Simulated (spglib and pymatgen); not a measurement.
Simulated powder pattern, Cu Kα, λ = 1.54184 Å (kinematic, ideal powder, no thermal factors, no anomalous dispersion; the 14 strongest lines at most, above 1 %, up to 2θ = 90°):

```tsv
2θ (°)	I/Imax (%)
18.49	23
21.38	3.8
30.42	100
35.84	15
43.56	31
47.70	7.5
54.06	41
57.64	5.4
63.31	19
66.57	5.4
71.85	18
79.99	6.4
82.98	3.2
87.93	22
```

Problem. To which candidate does the pattern belong?
A) BaSrYBiO6, P222 (No. 16), a = 8.6223 Å, b = 8.6272 Å, c = 8.6314 Å, α = β = γ = 90.00°
B) BaSrFeBiO6, F-43m (No. 216), a = b = c = 8.3103 Å, α = β = γ = 90.00°
C) SrMnFeBiO6, R3, hexagonal axes (No. 146), a = b = 5.4956 Å, c = 13.2085 Å, α = β = 90.00°, γ = 120.00°

Solution. B, BaSrFeBiO6, F-43m (No. 216), a = b = c = 8.3103 Å, α = β = γ = 90.00°

Other candidates: BaSrYBiO6, DFT-relaxed, Materials Project mp-1516562; SrMnFeBiO6, DFT-relaxed, Materials Project mp-1218209.

Coordinates from mp-1522159 of the Materials Project (computed, not measured). By spglib and pymatgen, symprec 0.01 Å.
